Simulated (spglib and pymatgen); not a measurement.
Space group P2₁/c (No. 14); a = 5.4886 Å, b = 5.8368 Å, c = 9.5279 Å, α = γ = 90.00°, β = 124.65°

| atom | site | symmetry | x | y | z |
|---|---|---|---|---|---|
| Li | 2a | -1 | 0.0000 | 0.0000 | 0.0000 |
| Pr | 4e | 1 | 0.2315 | 0.5703 | 0.2482 |
| Ir | 2d | -1 | 0.5000 | 0.0000 | 0.5000 |
| O | 4e | 1 | 0.2671 | 0.2871 | 0.4494 |
| O | 4e | 1 | 0.6523 | 0.4733 | 0.2457 |
| O | 4e | 1 | 0.8436 | 0.3108 | 0.0466 |

List the spots of the zero-order Laue zone for the beam along [210].

one of each Friedel pair, out to 0.86 1/Å (kinematic intensities, thin crystal, no double diffraction; above 0.5 % of the strongest):

```csv
hkl,g (1/Å),d (Å),I (%)
002,0.255,3.919,9.4
1 -2 0,0.408,2.451,13
1 -2 -2,0.409,2.445,3.4
1 -2 1,0.464,2.157,3.4
1 -2 -3,0.465,2.149,2.6
004,0.510,1.960,100
1 -2 2,0.544,1.839,11
1 -2 -4,0.546,1.831,1.7
1 -2 4,0.745,1.342,9.5
006,0.765,1.306,6.1
2 -4 -2,0.776,1.288,1.6
2 -4 -1,0.786,1.272,7.4
2 -4 -3,0.787,1.270,7.0
2 -4 0,0.816,1.225,3.5
2 -4 -4,0.818,1.222,4.7
2 -4 1,0.864,1.157,11
```

Structure: Materials Project mp-11906, relaxed with DFT. Analysis: spglib and pymatgen, 0.01 Å.
